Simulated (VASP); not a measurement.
# VZn2N3: a series over U, part 3 of 3

What does DFT+U do to VZn2N3? The start is a computed cell from the Materials Project.

VASP 6.6.1, plane waves and PAW; the level of theory is named at each step.

So far. Step 7 (Series over U, start order AFM, U 4): Energy at zero smearing: -79.51285 eV. Step 7 (Series over U, start order AFM, U 4): The run ends at a pressure of -5.47 GPa, with forces up to 0.37 eV/Å.

**8. Series over U, start order fm, U 5**

This step: LDA, DFT+U (V d 5 eV), spin-polarised from a ferromagnetic start; plane waves and PAW (Zn, V, N) (VASP 6.6.1).

Contents of INCAR:

```
SYSTEM = VZn2N3
PREC = Normal
ENCUT = 480
EDIFF = 1E-06
NELM = 150
ISMEAR = 0
SIGMA = 0.05
LREAL = .FALSE.
ALGO = Normal
GGA = CA
NBANDS = 62
ISPIN = 2
MAGMOM = 0 0 0 0 2 2 0 0 0 0 0 0
LDAU = .TRUE.
LDAUTYPE = 2
LDAUL = -1 2 -1
LDAUU = 0 5 0
LDAUJ = 0 0 0
LDAUPRINT = 1
LASPH = .TRUE.
LMAXMIX = 4
LORBIT = 11
LWAVE = .FALSE.
LCHARG = .FALSE.
KPAR = 2
AMIX = 0.2
BMIX = 1E-04
AMIX_MAG = 0.8
BMIX_MAG = 1E-04
NEDOS = 1200
```

Contents of POSCAR:

```
VZn2N3
1.0
    4.7488431601     -2.7810502962      0.0000000000
    4.7488431601      2.7810502962      0.0000000000
    0.0000000000      0.0000000000      5.2397680700
Zn V N
4 2 6
Direct
    0.5029536200      0.8303699400      0.5269185700
    0.1696300600      0.4970463800      0.5269185700
    0.4970463800      0.1696300600      0.0269185700
    0.8303699400      0.5029536200      0.0269185700
    0.1622946700      0.8377053300      0.0382914800
    0.8377053300      0.1622946700      0.5382914800
    0.1464801500      0.8535198500      0.6814383100
    0.8535198500      0.1464801500      0.1814383100
    0.4720064600      0.8332727800      0.1410275400
    0.1667272200      0.5279935400      0.1410275400
    0.5279935400      0.1667272200      0.6410275400
    0.8332727800      0.4720064600      0.6410275400
```

Contents of KPOINTS:

```
Automatic mesh
0
Gamma
4 4 3
0 0 0
```

Potentials, in the order of the species: Zn, V and N (LDA family, release 64).

On the command line:

```console
> mpirun -np 2 vasp_std
```

The log of the run:

```text
[... set-up lines as in an earlier step ...]
 entering main loop
       N       E                     dE             d eps       ncg     rms          rms(c)
DAV:   1     0.899415846473E+03    0.89942E+03   -0.35157E+04  3472   0.185E+03
DAV:   2     0.112435022015E+03   -0.78698E+03   -0.71613E+03  3472   0.454E+02
DAV:   3    -0.776499059025E+02   -0.19008E+03   -0.17442E+03  4006   0.203E+02
DAV:   4    -0.991738518164E+02   -0.21524E+02   -0.21144E+02  5224   0.727E+01
[...]
DAV:  19    -0.762452443314E+02   -0.66308E-06   -0.42575E-05  5106   0.401E-02    0.117E-02
DAV:  20    -0.762452454938E+02   -0.11625E-05   -0.14786E-06  3000   0.208E-02    0.812E-03
DAV:  21    -0.762452455578E+02   -0.64027E-07   -0.41876E-06  3600   0.158E-02
   1 F= -.76245246E+02 E0= -.76245246E+02  d E =-.184675E-11  mag=     0.0000
```

Wall time 3.4 min (2 MPI ranks of Intel Xeon Platinum 8488C (Sapphire Rapids), shared host); peak memory 0.53 GiB; 6.8 min of CPU time.

From OUTCAR (step 8):

```text
  Total       -4.9914664     -4.3368569     -3.5256342      0.0000000      0.0000000      0.0000000
  in kB      -57.7829897    -50.2049967    -40.8139942      0.0000000      0.0000000      0.0000000
  external PRESSURE =     -49.6006602 kB  Pullay stress =       0.0000000 kB

 POSITION                                       TOTAL-FORCE (eV/Angst)
 -----------------------------------------------------------------------------------
      6.33174      0.91056      2.76093        -0.011362      0.006109     -0.015926
      3.16594      0.91056      2.76093         0.011362      0.006109     -0.015926
      3.16594     -0.91056      0.14105         0.011362     -0.006109     -0.015926
      6.33174     -0.91056      0.14105        -0.011362     -0.006109     -0.015926
      4.74884      1.87835      0.20064         0.000000     -0.077967      0.053363
      4.74884     -1.87835      2.82052         0.000000      0.077967      0.053363
      4.74884      1.96631      3.57058         0.000000     -0.345738     -0.216676
      4.74884     -1.96631      0.95069         0.000000      0.345738     -0.216676
      6.19857      1.00470      0.73895         0.295050     -0.167635      0.097583
      3.29912      1.00470      0.73895        -0.295050     -0.167635      0.097583
      3.29912     -1.00470      3.35884        -0.295050      0.167635      0.097583
      6.19857     -1.00470      3.35884         0.295050      0.167635      0.097583
 -----------------------------------------------------------------------------------
    total drift:                                0.000012     -0.000000     -0.000829

  FREE ENERGIE OF THE ION-ELECTRON SYSTEM (eV)
  ---------------------------------------------------
  free  energy   TOTEN  =       -76.2452455578 eV

  energy  without entropy=      -76.2452455578  energy(sigma->0) =      -76.24524556

 magnetization (x)
# of ion       s       p       d       tot
------------------------------------------
    1        0.000  -0.000   0.000   0.000
    2        0.000  -0.000   0.000   0.000
    3        0.000  -0.000   0.000   0.000
    4        0.000  -0.000   0.000   0.000
    5        0.000   0.000  -0.000   0.000
    6        0.000   0.000  -0.000   0.000
    7        0.000   0.000   0.000   0.000
    8        0.000   0.000   0.000   0.000
    9        0.000  -0.000   0.000  -0.000
   10        0.000  -0.000   0.000  -0.000
   11        0.000  -0.000   0.000  -0.000
   12        0.000  -0.000   0.000  -0.000
--------------------------------------------------
tot          0.000   0.000   0.000   0.000

[... 2 parts as in an earlier step ...]

[... 1 further part left out ...]
[key lines of the parts left out:]
E-fermi :   2.8176
```

Energy at zero smearing: -76.24525 eV.

The run ends at a pressure of -4.96 GPa, with forces up to 0.41 eV/Å.

**9. Series over U, start order AFM, U 5**

This step: LDA, DFT+U (V d 5 eV), spin-polarised from an antiferromagnetic start; plane waves and PAW (Zn, V, N) (VASP 6.6.1).

INCAR: that of step 8 with these lines changed.

```diff
@@ -12,3 +12,3 @@
 ISPIN = 2
-MAGMOM = 0 0 0 0 2 2 0 0 0 0 0 0
+MAGMOM = 0 0 0 0 2 -2 0 0 0 0 0 0
 LDAU = .TRUE.
```

POSCAR is that of step 8.

KPOINTS is that of step 8.

On the command line:

```console
> mpirun -np 2 vasp_std
```

The log of the run:

```text
[... set-up lines as in an earlier step ...]
 entering main loop
       N       E                     dE             d eps       ncg     rms          rms(c)
DAV:   1     0.900168259383E+03    0.90017E+03   -0.35134E+04  3472   0.184E+03
DAV:   2     0.112050356603E+03   -0.78812E+03   -0.71709E+03  3472   0.456E+02
DAV:   3    -0.780697849739E+02   -0.19012E+03   -0.17778E+03  3936   0.203E+02
DAV:   4    -0.992601630736E+02   -0.21190E+02   -0.20824E+02  5248   0.724E+01
[...]
DAV:  18    -0.762452397142E+02    0.18388E-04   -0.14172E-04  5872   0.127E-01    0.311E-02
DAV:  19    -0.762452451140E+02   -0.53998E-05   -0.25621E-05  4796   0.315E-02    0.107E-02
DAV:  20    -0.762452452145E+02   -0.10050E-06   -0.21151E-06  3064   0.203E-02
   1 F= -.76245245E+02 E0= -.76245245E+02  d E =-.556963E-12  mag=    -0.0000
```

It took 3.1 min on 2 MPI ranks; peak memory 0.52 GiB.

OUTCAR, selected parts (step 9):

```text
  Total       -4.9401642     -4.2872511     -3.4766886      0.0000000      0.0000000      0.0000000
  in kB      -57.1890963    -49.6307422    -40.2473826      0.0000000      0.0000000      0.0000000
  external PRESSURE =     -49.0224070 kB  Pullay stress =       0.0000000 kB

 POSITION                                       TOTAL-FORCE (eV/Angst)
 -----------------------------------------------------------------------------------
      6.33174      0.91056      2.76093        -0.011214      0.005996     -0.016026
      3.16594      0.91056      2.76093         0.011214      0.005996     -0.016026
      3.16594     -0.91056      0.14105         0.011214     -0.005996     -0.016026
      6.33174     -0.91056      0.14105        -0.011214     -0.005996     -0.016026
      4.74884      1.87835      0.20064        -0.000000     -0.078900      0.053890
      4.74884     -1.87835      2.82052        -0.000000      0.078900      0.053890
      4.74884      1.96631      3.57058        -0.000000     -0.345892     -0.218339
      4.74884     -1.96631      0.95069        -0.000000      0.345892     -0.218339
      6.19857      1.00470      0.73895         0.294514     -0.167715      0.098251
      3.29912      1.00470      0.73895        -0.294514     -0.167715      0.098251
      3.29912     -1.00470      3.35884        -0.294514      0.167715      0.098251
      6.19857     -1.00470      3.35884         0.294514      0.167715      0.098251
 -----------------------------------------------------------------------------------
    total drift:                                0.000012     -0.000000     -0.000405

  FREE ENERGIE OF THE ION-ELECTRON SYSTEM (eV)
  ---------------------------------------------------
  free  energy   TOTEN  =       -76.2452452145 eV

  energy  without entropy=      -76.2452452145  energy(sigma->0) =      -76.24524521

 magnetization (x)
# of ion       s       p       d       tot
------------------------------------------
    1        0.000   0.000   0.000   0.000
    2        0.000   0.000   0.000   0.000
    3       -0.000  -0.000  -0.000  -0.000
    4       -0.000  -0.000  -0.000  -0.000
    5        0.000  -0.000   0.000   0.000
    6       -0.000   0.000  -0.000  -0.000
    7       -0.000  -0.000   0.000  -0.000
    8        0.000   0.000   0.000   0.000
    9        0.000   0.000   0.000   0.000
   10        0.000   0.000   0.000   0.000
   11       -0.000  -0.000   0.000  -0.000
   12       -0.000  -0.000   0.000  -0.000
--------------------------------------------------
tot          0.000   0.000   0.000   0.000

[... 2 parts as in an earlier step ...]

[... 1 further part left out ...]
[key lines of the parts left out:]
E-fermi :   2.8240
```

Energy at zero smearing: -76.24525 eV.

The run ends at a pressure of -4.90 GPa, with forces up to 0.41 eV/Å.

**10. Series over U, start order fm, U 8**

This step: LDA, DFT+U (V d 8 eV), spin-polarised from a ferromagnetic start; plane waves and PAW (Zn, V, N) (VASP 6.6.1).

INCAR: that of step 9 with these lines changed.

```diff
@@ -12,3 +12,3 @@
 ISPIN = 2
-MAGMOM = 0 0 0 0 2 -2 0 0 0 0 0 0
+MAGMOM = 0 0 0 0 2 2 0 0 0 0 0 0
 LDAU = .TRUE.
@@ -16,3 +16,3 @@
 LDAUL = -1 2 -1
-LDAUU = 0 5 0
+LDAUU = 0 8 0
 LDAUJ = 0 0 0
```

POSCAR is that of step 9.

KPOINTS is that of step 9.

On the command line:

```console
> mpirun -np 2 vasp_std
```

The log of the run:

```text
[... set-up lines as in an earlier step ...]
 entering main loop
       N       E                     dE             d eps       ncg     rms          rms(c)
DAV:   1     0.914375587399E+03    0.91438E+03   -0.35098E+04  3472   0.185E+03
DAV:   2     0.120429600016E+03   -0.79395E+03   -0.72389E+03  3472   0.459E+02
DAV:   3    -0.719526103320E+02   -0.19238E+03   -0.17575E+03  4054   0.204E+02
DAV:   4    -0.933487394354E+02   -0.21396E+02   -0.21029E+02  5296   0.732E+01
[...]
DAV:  23    -0.699670948777E+02   -0.24971E-05   -0.57100E-06  4036   0.183E-02    0.537E-03
DAV:  24    -0.699670960597E+02   -0.11820E-05   -0.30526E-06  3634   0.109E-02    0.438E-03
DAV:  25    -0.699670961328E+02   -0.73140E-07   -0.10439E-06  2542   0.707E-03
   1 F= -.69967096E+02 E0= -.69967096E+02  d E =-.148576E-11  mag=     0.0000
```

Wall time 3.9 min (2 MPI ranks); peak memory 0.53 GiB; 7.7 min of CPU time.

From OUTCAR (step 10):

```text
  Total       -5.2360229     -3.2750936     -1.7269621      0.0000000      0.0000000      0.0000000
  in kB      -60.6140627    -37.9136473    -19.9919269      0.0000000      0.0000000      0.0000000
  external PRESSURE =     -39.5065456 kB  Pullay stress =       0.0000000 kB

 POSITION                                       TOTAL-FORCE (eV/Angst)
 -----------------------------------------------------------------------------------
      6.33174      0.91056      2.76093        -0.038783      0.009558     -0.023196
      3.16594      0.91056      2.76093         0.038783      0.009558     -0.023196
      3.16594     -0.91056      0.14105         0.038783     -0.009558     -0.023196
      6.33174     -0.91056      0.14105        -0.038783     -0.009558     -0.023196
      4.74884      1.87835      0.20064         0.000000     -0.353266      0.196708
      4.74884     -1.87835      2.82052         0.000000      0.353266      0.196708
      4.74884      1.96631      3.57058         0.000000     -0.590335     -0.380454
      4.74884     -1.96631      0.95069         0.000000      0.590335     -0.380454
      6.19857      1.00470      0.73895         0.325999     -0.175451      0.115069
      3.29912      1.00470      0.73895        -0.325999     -0.175451      0.115069
      3.29912     -1.00470      3.35884        -0.325999      0.175451      0.115069
      6.19857     -1.00470      3.35884         0.325999      0.175451      0.115069
 -----------------------------------------------------------------------------------
    total drift:                                0.000012     -0.000000     -0.002097

  FREE ENERGIE OF THE ION-ELECTRON SYSTEM (eV)
  ---------------------------------------------------
  free  energy   TOTEN  =       -69.9670961328 eV

  energy  without entropy=      -69.9670961328  energy(sigma->0) =      -69.96709613

 magnetization (x)
# of ion       s       p       d       tot
------------------------------------------
    1       -0.000  -0.000  -0.000  -0.000
    2       -0.000  -0.000  -0.000  -0.000
    3       -0.000  -0.000  -0.000  -0.000
    4       -0.000  -0.000  -0.000  -0.000
    5        0.000  -0.000   0.000   0.000
    6        0.000  -0.000   0.000   0.000
    7       -0.000  -0.000   0.000  -0.000
    8       -0.000  -0.000   0.000  -0.000
    9       -0.000  -0.000   0.000  -0.000
   10       -0.000  -0.000   0.000  -0.000
   11       -0.000  -0.000   0.000  -0.000
   12       -0.000  -0.000   0.000  -0.000
--------------------------------------------------
tot         -0.000  -0.000   0.000   0.000

[... 2 parts as in an earlier step ...]

[... 1 further part left out ...]
[key lines of the parts left out:]
E-fermi :   2.8293
```

Energy at zero smearing: -69.96710 eV.

The run ends at a pressure of -3.95 GPa, with forces up to 0.70 eV/Å.

**11. Series over U, start order AFM, U 8**

This step: LDA, DFT+U (V d 8 eV), spin-polarised from an antiferromagnetic start; plane waves and PAW (Zn, V, N) (VASP 6.6.1).

INCAR: that of step 10 with these lines changed.

```diff
@@ -12,3 +12,3 @@
 ISPIN = 2
-MAGMOM = 0 0 0 0 2 2 0 0 0 0 0 0
+MAGMOM = 0 0 0 0 2 -2 0 0 0 0 0 0
 LDAU = .TRUE.
```

POSCAR is that of step 10.

KPOINTS is that of step 10.

On the command line:

```console
> mpirun -np 2 vasp_std
```

The log of the run:

```text
[... set-up lines as in an earlier step ...]
 entering main loop
       N       E                     dE             d eps       ncg     rms          rms(c)
DAV:   1     0.913614169449E+03    0.91361E+03   -0.35072E+04  3472   0.184E+03
DAV:   2     0.120380139341E+03   -0.79323E+03   -0.72388E+03  3472   0.459E+02
DAV:   3    -0.723724058463E+02   -0.19275E+03   -0.18080E+03  4074   0.205E+02
DAV:   4    -0.935463981756E+02   -0.21174E+02   -0.20858E+02  5416   0.732E+01
[...]
DAV:  22    -0.699670920786E+02   -0.33914E-05   -0.40901E-06  3854   0.231E-02    0.506E-03
DAV:  23    -0.699670950289E+02   -0.29504E-05   -0.57948E-06  4288   0.151E-02    0.374E-03
DAV:  24    -0.699670958936E+02   -0.86469E-06   -0.23506E-06  2950   0.111E-02
   1 F= -.69967096E+02 E0= -.69967096E+02  d E =-.659298E-11  mag=     0.0000
```

Run time: 4 min. Hardware: 2 MPI ranks; peak memory 0.52 GiB.

Parts of OUTCAR (step 11):

```text
  Total       -5.2218299     -3.2630458     -1.7155018      0.0000000      0.0000000      0.0000000
  in kB      -60.4497585    -37.7741785    -19.8592581      0.0000000      0.0000000      0.0000000
  external PRESSURE =     -39.3610650 kB  Pullay stress =       0.0000000 kB

 POSITION                                       TOTAL-FORCE (eV/Angst)
 -----------------------------------------------------------------------------------
      6.33174      0.91056      2.76093        -0.038747      0.009550     -0.023185
      3.16594      0.91056      2.76093         0.038747      0.009550     -0.023185
      3.16594     -0.91056      0.14105         0.038747     -0.009550     -0.023185
      6.33174     -0.91056      0.14105        -0.038747     -0.009550     -0.023185
      4.74884      1.87835      0.20064         0.000000     -0.353086      0.196557
      4.74884     -1.87835      2.82052         0.000000      0.353086      0.196557
      4.74884      1.96631      3.57058         0.000000     -0.590160     -0.380362
      4.74884     -1.96631      0.95069         0.000000      0.590160     -0.380362
      6.19857      1.00470      0.73895         0.326472     -0.175664      0.115087
      3.29912      1.00470      0.73895        -0.326472     -0.175664      0.115087
      3.29912     -1.00470      3.35884        -0.326472      0.175664      0.115087
      6.19857     -1.00470      3.35884         0.326472      0.175664      0.115087
 -----------------------------------------------------------------------------------
    total drift:                                0.000012     -0.000000     -0.001915

  FREE ENERGIE OF THE ION-ELECTRON SYSTEM (eV)
  ---------------------------------------------------
  free  energy   TOTEN  =       -69.9670958936 eV

  energy  without entropy=      -69.9670958936  energy(sigma->0) =      -69.96709589

 magnetization (x)
# of ion       s       p       d       tot
------------------------------------------
    1        0.000   0.000   0.000   0.000
    2        0.000   0.000   0.000   0.000
    3       -0.000  -0.000  -0.000  -0.000
    4       -0.000  -0.000  -0.000  -0.000
    5        0.000  -0.000   0.000   0.000
    6       -0.000   0.000  -0.000  -0.000
    7       -0.000  -0.000   0.000  -0.000
    8        0.000   0.000   0.000   0.000
    9       -0.000  -0.000   0.000  -0.000
   10       -0.000  -0.000   0.000  -0.000
   11        0.000   0.000   0.000   0.000
   12        0.000   0.000   0.000   0.000
--------------------------------------------------
tot          0.000   0.000   0.000   0.000

[... 2 parts as in an earlier step ...]

[... 1 further part left out ...]
[key lines of the parts left out:]
E-fermi :   2.8209
```

Energy at zero smearing: -69.96710 eV.

The run ends at a pressure of -3.94 GPa, with forces up to 0.70 eV/Å.

**12. Summary**

This step: DFT+U series, LDA; plane waves and PAW (VASP 6.6.1).

No new run; the numbers come from the runs before.

Energies at different U are not comparable. U series, by row:

```csv
U (eV),J (eV),LDAUTYPE,start,energy (eV/atom),mean moment (μB),gap on the mesh (eV),pressure (GPa)
0,0,-,fm,-7.289,0,1.153,-6.892
0,0,-,afm,-7.289,0,1.153,-6.886
3,0,2,fm,-6.721,0,1.337,-5.674
3,0,2,afm,-6.721,0,1.337,-5.665
4,0.5,1,fm,-6.626,0,1.313,-5.525
4,0.5,1,afm,-6.626,0,1.313,-5.468
5,0,2,fm,-6.354,0,1.483,-4.96
5,0,2,afm,-6.354,0,1.483,-4.902
8,0,2,fm,-5.831,0,1.709,-3.951
8,0,2,afm,-5.831,0,1.709,-3.936
```

**13. Summary of results**

| Quantity | Value |
| --- | --- |
| U = 0 eV, J = 0 eV, fm start | mean size of the moments 0.00 μB |
| U = 0 eV, J = 0 eV, afm start | mean size of the moments 0.00 μB |
| U = 3 eV, J = 0 eV, fm start | mean size of the moments 0.00 μB |
| U = 3 eV, J = 0 eV, afm start | mean size of the moments 0.00 μB |
| U = 4 eV, J = 0.5 eV, fm start | mean size of the moments 0.00 μB |
| U = 4 eV, J = 0.5 eV, afm start | mean size of the moments 0.00 μB |
| U = 5 eV, J = 0 eV, fm start | mean size of the moments 0.00 μB |
| U = 5 eV, J = 0 eV, afm start | mean size of the moments 0.00 μB |
| U = 8 eV, J = 0 eV, fm start | mean size of the moments 0.00 μB |
| U = 8 eV, J = 0 eV, afm start | mean size of the moments 0.00 μB |

For the ferromagnetic start without J, from U = 0 to 8 eV the mean moment goes from 0.00 to 0.00 μB, the gap on the mesh from 1.15 to 1.71 eV, and the pressure goes from -6.9 to -4.0 GPa. A jump between neighbouring rows can also mean that the runs ended in different spin or orbital states. U acts inside the PAW spheres, so the same number means something else in a code with other projectors.

[Lines on the potential files, build, host, timing and source positions are cut from VASP's logs without a mark.]

[Logs are printed without paths, hosts, clocks, repeated set-up lines and the standing remarks that a program may print on its own settings, such as how far it seeks lower states.]

[Hosts, paths, dates, database ids (printed as entryN), source tags and the programs' standing remarks are cut or masked in the printed files.]

[In band tables of VASP the shares of atoms and orbitals are scaled to a sum of 1 inside the atoms' spheres.]

[Runs that stopped without an error message from VASP are left out.]
